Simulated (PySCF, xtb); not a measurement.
C2HF4, SMILES F[C](F)C(F)F (connectivity only; charge and spin as stated), charge +1, multiplicity 1.

GFN2-xTB (xtb) at its own geometry gives an orbital gap of 2.05 eV.

Geometry optimised at B3LYP-D3(BJ)/def2-SVP. The spin state was assumed, not searched. The isomer is the one that the SMILES or the coordinates give; other isomers of the formula were not compared. One conformer was computed; it need not be the lowest.

Q: What does PBE0/def2-TZVP run with PySCF give? (An estimate is asked for; the answer gives what the named calculation found.)

A: gap 6.34 eV (levels -17.10 and -10.75 eV).
